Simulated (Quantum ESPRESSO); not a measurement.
# What a tighter setting buys: K_POINTS, BaSrCrSnO6 (F-43m, 10 atoms in the cell)

Cell: a = 5.7336 Å, b = 5.7336 Å, c = 5.7336 Å, α = 60.00°, β = 60.00°, γ = 60.00°.

Computed with LDA (PW92)+U, PseudoDojo standard norm-conserving (LDA) pseudopotentials (plane waves; Quantum ESPRESSO 7.5).

Base settings: ecutwfc = 95 Ry; occupations = smearing; smearing = marzari-vanderbilt; degauss = 0.0073499 Ry; nspin = 2; potentials = {Ba: Ba.upf, Sr: Sr.upf, Cr: Cr.upf, Sn: Sn.upf, O: O.upf}; K_POINTS = automatic 3 3 3 0 0 0; HUBBARD = ortho-atomic; U Cr-3d 3.7 eV; conv_thr = 1e-10 Ry; mixing_beta = 0.4.

Misses are taken against the tightest run, automatic 6 6 6 0 0 0, which need not be fully converged itself. The energy is the free energy per atom.

The count of work is k-points × plane waves × bands × iterations; it is no time, and leaves out set-up, grids and terms that scale otherwise. Core times come from one kind of shared machine and are given to one figure; runs under 30 s give none.

The starting cell comes from a database of computed structures (which also holds hypothetical and non-ambient phases and stackings), without a prior relaxation at this level. With one magnetic atom in the cell only a parallel order is possible. With U or open f shells several self-consistent states can exist. In the base run, with a pressure of about -12 GPa the cell is away from its equilibrium volume at this level. Without a gap this mesh is coarse (it stands for a supercell whose shortest vector is 17 Å).

| K_POINTS | energy less reference (meV/atom) | pressure less reference (GPa) | largest difference in the force on any atom (eV/Å) | count of work / reference | core time / reference (rough) |
|---|---|---|---|---|---|
| automatic 1 1 1 0 0 0 | 895.69 | 15.08 | 0.607 | 0.11 | 0.1 |
| automatic 2 2 2 0 0 0 | 20.73 | 1.01 | 0.183 | 0.19 | 0.2 |
| automatic 3 3 3 0 0 0 | -0.68 | -0.04 | 0.003 | 0.24 | 0.2 |
| automatic 4 4 4 0 0 0 | -0.23 | 0.00 | 0.001 | 0.47 | 0.5 |
| automatic 6 6 6 0 0 0 | 0.00 | 0.00 | 0.000 | 1.0 | 1 |

Coarsest setting among those run that, with all tighter ones, holds the energy within 10 meV/atom of the reference: automatic 3 3 3 0 0 0, off by 0.68 meV/atom; it needs 0.24 of the reference's count of work and about 0.2 of the reference's time.

Coarsest setting among those run that, with all tighter ones, holds the energy within 0.5 meV/atom of the reference: automatic 4 4 4 0 0 0, off by 0.23 meV/atom; its saving against the reference is no more than about a factor of 2 in the count of work.

Smallest miss in the energy for at most 0.3 times the reference's count of work: automatic 3 3 3 0 0 0, with a miss of 0.68 meV/atom at a count of 0.24.

The step from automatic 1 1 1 0 0 0 to automatic 4 4 4 0 0 0: it takes the miss in the energy from 900 to 0.23 meV/atom, for 4.1 times the count of work and roughly 4 times the time.
